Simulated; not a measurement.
## Run on a (101) slab of InSb (cut from a parent of space group no. 216; 16 atoms in the cell): self-consistent single point

Level of theory: PBE, PAW files (plane waves).

Input as run:

Input for the program:
```yaml
crystal:
  lattice:
    - [6.699552, 0.000000, 0.000000]
    - [0.000000, 9.474598, 0.000000]
    - [0.000000, 0.000000, 17.035600]
  atoms:
    - { symbol: In, position: [0.000000, 0.625000, 0.431168] }
    - { symbol: In, position: [0.500000, 0.375000, 0.293503] }
    - { symbol: In, position: [0.000000, 0.125000, 0.431168] }
    - { symbol: In, position: [0.500000, 0.875000, 0.293503] }
    - { symbol: In, position: [0.000000, 0.125000, 0.706497] }
    - { symbol: In, position: [0.500000, 0.875000, 0.568832] }
    - { symbol: In, position: [0.000000, 0.625000, 0.706497] }
    - { symbol: In, position: [0.500000, 0.375000, 0.568832] }
    - { symbol: Sb, position: [0.250000, 0.375000, 0.431168] }
    - { symbol: Sb, position: [0.750000, 0.125000, 0.293503] }
    - { symbol: Sb, position: [0.250000, 0.875000, 0.431168] }
    - { symbol: Sb, position: [0.750000, 0.625000, 0.293503] }
    - { symbol: Sb, position: [0.250000, 0.875000, 0.706497] }
    - { symbol: Sb, position: [0.750000, 0.625000, 0.568832] }
    - { symbol: Sb, position: [0.250000, 0.375000, 0.706497] }
    - { symbol: Sb, position: [0.750000, 0.125000, 0.568832] }
kpoints:
  mp_grid:
    grid: [4, 3, 1]
hamiltonian:
  xc: pbe
  pseudopotentials:
    paw: { folder: ./paw }
    kind: paw
efield:
  axis: 3
  dipole_correction: true
scf:
  occupations:
    method: cold
    width: 0.2
output:
  forces: true
  eigenvalues: true
```

The program printed (abridged):

```
WARN basis.ecutwfc = 420 eV, the default
WARN dft: RAYON_NUM_THREADS=1 ignored (pool sized by the plan → 1); use --threads N
Pseudopotentials: kind: paw
Pseudopotential: In, paw, valence charge 13
Pseudopotential: Sb, paw, valence charge 15
Crystal: 16 atoms, lattice volume = 1081.344 Å³
Basis set: ecut = 420 eV, 21165 PW (Γ), exchange–correlation on 90×128×240 points (8 copies of the dense FFT grid, shifted against one another)
Bands: 135, of which v1, the nominal top of the filled ones, is band 112 counted from 1 (111 counted from 0)
Symmetry: 4 space group operations
k-points: 6 of 12 (time reversal used)
Initial density: superposition of atomic densities (neutral atoms: chi_scale 0, normalization atom)
Initial wavefunctions: pseudopotential atomic-orbital guess
Eigensolver: davidson
Functional: x = pbe(κ = 0.804, μ = 0.2195149727645171), c = pbe(β = 0.06672455060314922)
iter 1 solved again at ethr=2.98e-3 eV; its pass at ethr=3.10e-3 eV (dr2=6.67e0 eV) is discarded
SCF iter   1: F=—  HF=-96658.464663 eV  |F-HF|=—  |Δ(HF+E_count)|=         —  Δρ=1.61e-2  dr2=6.66e0  ethr=2.98e-3  p=0.000 e·Å  D=1.59e-13 V/Å  ΔV_dip=-0.00 eV  dr2_dipole=3.43e-10  V_vac-E_F(+/−)=5.12/5.12 eV  ⟨swp⟩=1.0  Hψ=4319  notcnv=0
all-band conjugate gradients solve this SCF's bands
efield: sawtooth ramp at fractional position 0.9500 (placed from the atoms, in the widest stretch of the axis that holds none …
preconditioner: auto → Resta (q_TF=auto, 2.099 Å⁻¹)
SCF iter   2: F=—  HF=-96656.720543 eV  |F-HF|=—  |Δ(HF+E_count)|=    1.46e0  S|Δr|=    2.79e0  Δρ=7.83e-3  dr2=8.22e-1  ethr=2.97e-3  p=0.000 e·Å  D=3.87e-5 V/Å  ΔV_dip=-0.00 eV  dr2_dipole=1.53e-6  V_vac-E_F(+/−)=4.42/4.42 eV  ⟨swp⟩=3.7  Hψ=1362  [...]
   [... lines left out ...]
SCF iter  22: F=-96657.028095 eV  HF=-96657.028095 eV  |F-HF|=1.84e-7  |Δ(HF+E_count)|=   7.60e-6  S|Δr|=  7.56e-10  Δρ=2.29e-6  dr2=6.57e-8  ethr=1.00e-12  p=0.000 e·Å  D=1.60e-8 V/Å  ΔV_dip=-0.00 eV  dr2_dipole=1.20e-12  V_vac-E_F(+/−)=4.21/4.21 [...]
WARN: efield: at this solve's end the planar-averaged density reaches 4.13e-4 e/Å³ inside the ramp window [0.8913, 0.1087] (bound 1e-5 e/Å³) …
SCF 1 converged in 22 iterations: F = -96657.028095 eV  dr2 = 6.57e-8
SCF converged after 22 iterations
Stability not checked (fill_not_monotonic)
Free energy (F): -96657.028095 eV
F+E_penalty+E_count: -96657.028096 eV  (lagrangian_ev)
Harris-Foulkes:  -96657.028095 eV  (|F-HF|=1.84e-7)
Internal energy: -96657.028095 eV  (E = F + TS)
E sigma→0 (E₀):  -96657.028095 eV
Fermi energy:    1.700491 eV
Smearing:        width narrowed from 0.2000 eV (input) to 0.0496 eV after iteration 14, whose occupations did not sum to the number of electrons (Fermi level …
Step filling:    the computed levels leave a gap of 0.3961 eV = 8.0 smearing widths
Dipole field:    D = -0.000001 V/Å  (p = -0.000004 e·Å, saw-weighted, corrected)
Work function:   Φ+ = withheld (plateau slope 3.5e-2 eV/Å)   Φ− = withheld (plateau slope 3.5e-2 eV/Å)
Levels:          The Fermi level and band energies are counted from a zero that moves with the ramp; work functions are not
Vacuum region:   at the solve's end the planar-averaged density reaches 4.13e-4 e/Å³ inside the ramp window [0.8913, 0.1087] (bound 1e-5 e/Å³)
--- Per-component energies (eV) ---
  E_band       = -3333.162245
  E_kinetic    = 3028.645205
  E_local      = -69606.763162  (includes V_loc(G=0)·N_el)
  E_nonlocal   = 5735.874897
  E_hartree    = 32003.602814
  E_xc         = -1920.915224
  E_vxc        = -1422.206922  (∫ρ·V_xc dr)
  E_paw        = -70023.485841  (= ΣΔE_a)
  E_vpaw       = -5075.948069  (= ΣTr[D̂ρ^β])
  E_aug_tail   = 0.002366  (compensation charges beyond the density's cutoff)
  E_efield     = 0.000000  (sawtooth field / dipole correction)
  E_vefield    = 0.000000  (∫n·V_field dr)
  E_ewald      = 4126.010849
  E_smearing   = 0.000000  (= −TS)
  E_closure    = 0.000000  (closes the sum)
   [... lines left out ...]
  atom  12  Sb    -0.11614583     0.00000000    -0.70982555
  atom  13  Sb    -0.11614571     0.00000000     0.70982550
  atom  14  Sb    -0.47906271     0.00000000     0.34787859
  atom  15  Sb    -0.11614571     0.00000000     0.70982550
  atom  16  Sb    -0.47906271     0.00000000     0.34787859
  max |Σ_I F_I| component: 4.81e-5 eV/Å
--- Band table (eV; the first three rows and the last of 6) ---
  k-point 0: bands = ["-26.9840", "-26.9834", "-26.9834", "-26.9834", "-26.9777", "-26.9772", "-26.9772", "-26.9772", "-26.9705", "-26.9705", "-26.9704", "-26.9700", "-26.9629", "-26.9629", "-26.9628", "-26.9622", "-26.9571", "-26.9569", "-26.9563", [...]
  k-point 1: bands = ["-26.9839", "-26.9836", "-26.9834", "-26.9833", "-26.9776", "-26.9774", "-26.9771", "-26.9771", "-26.9705", "-26.9704", "-26.9703", "-26.9701", "-26.9630", "-26.9629", "-26.9627", "-26.9624", "-26.9569", "-26.9568", "-26.9565", [...]
  k-point 2: bands = ["-26.9839", "-26.9835", "-26.9834", "-26.9834", "-26.9776", "-26.9772", "-26.9772", "-26.9772", "-26.9705", "-26.9705", "-26.9703", "-26.9700", "-26.9629", "-26.9629", "-26.9627", "-26.9623", "-26.9571", "-26.9569", "-26.9563", [...]
  k-point 5: bands = ["-26.9836", "-26.9836", "-26.9835", "-26.9835", "-26.9774", "-26.9774", "-26.9773", "-26.9773", "-26.9704", "-26.9704", "-26.9702", "-26.9702", "-26.9628", "-26.9628", "-26.9626", "-26.9626", "-26.9568", "-26.9568", "-26.9565", [...]
```

The run converged in 22 iterations.

The starting cell comes from a database of computed structures (which also holds hypothetical and non-ambient phases and stackings), without a prior relaxation at this level. The slab is cut from that crystal, and its faces are unrelaxed. Its lattice was rescaled in the plane by a random factor within 2.5 % of one. Spin-orbit coupling is off.

Cost on one core of a shared machine: roughly 2 min.
